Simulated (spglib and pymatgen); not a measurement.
Space group I4/mmm (No. 139); a = 3.7903 Å, b = 3.7903 Å, c = 8.6638 Å, α = 90.00°, β = 90.00°, γ = 90.00°

```
atom  site  symmetry       x       y       z
----  ----  --------  ------  ------  ------
Ta      2a     4/mmm  0.0000  0.0000  0.0000
Ga      2b     4/mmm  0.0000  0.0000  0.5000
Ga      4d      -4m2  0.0000  0.5000  0.2500
```

### Question
List the strongest reflections for Cu Kα radiation (λ = 1.54184 Å).

### Answer
Simulated powder pattern, Cu Kα, λ = 1.54184 Å (kinematic, ideal powder, no thermal factors, no anomalous dispersion; the 30 strongest lines at most, above 1 %, up to 2θ = 90°):

| 2θ (°) | d (Å) | I/Imax (%) | hkl |
|---|---|---|---|
| 20.50 | 4.332 | 9.0 | (002) |
| 25.65 | 3.473 | 21 | (101) |
| 33.43 | 2.680 | 5.6 | (110) |
| 39.22 | 2.297 | 7.5 | (103) |
| 39.54 | 2.279 | 100 | (112) |
| 41.70 | 2.166 | 22 | (004) |
| 48.01 | 1.895 | 29 | (200) |
| 52.72 | 1.736 | 3.4 | (202) |
| 54.47 | 1.685 | 3.1 | (114) |
| 55.22 | 1.664 | 5.9 | (211) |
| 58.58 | 1.576 | 2.5 | (105) |
| 63.65 | 1.462 | 4.0 | (213) |
| 65.44 | 1.426 | 22 | (204) |
| 70.24 | 1.340 | 9.1 | (220) |
| 74.05 | 1.280 | 1.3 | (222) |
| 74.67 | 1.271 | 15 | (116) |
| 76.14 | 1.250 | 1.2 | (301) |
| 79.02 | 1.212 | 2.3 | (215) |
| 80.06 | 1.199 | 1.1 | (310) |
| 81.88 | 1.177 | 1.0 | (107) |
| 83.52 | 1.158 | 1.0 | (303) |
| 83.72 | 1.155 | 23 | (312) |
| 85.14 | 1.140 | 11 | (224) |

The structure is the DFT-relaxed one (GGA, GGA+U or r2SCAN) of Materials Project entry mp-11416. (spglib and pymatgen; tolerance 0.01 Å.)
